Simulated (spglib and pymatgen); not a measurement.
# Ni(TePd)₂ in Ibam

Space group Ibam (No. 72); a = 6.3665 Å, b = 11.4497 Å, c = 5.1230 Å, α = β = γ = 90.00°

```
atom  site  symmetry       x       y       z
----  ----  --------  ------  ------  ------
Ni      4a       222  0.0000  0.0000  0.2500
Te      8j       ..m  0.2211  0.1442  0.0000
Pd      8j       ..m  0.1314  0.3949  0.0000
```

Task: Do the factor-group analysis of the Γ-point phonons.

Result: Point group mmm, 10 atoms in the primitive cell, 30 modes. Γ = 4Ag + 5B1g + 3B2g + 3B3g + 2Au + 3B1u + 5B2u + 5B3u. Acoustic: B1u + B2u + B3u. IR active: 2B1u + 4B2u + 4B3u. Raman active: 4Ag + 5B1g + 3B2g + 3B3g. Silent: 2Au. (Labels as in phonopy's character tables, standard setting.)

Coordinates from mp-12463 of the Materials Project (computed, not measured). Worked out with spglib and pymatgen to 0.01 Å.
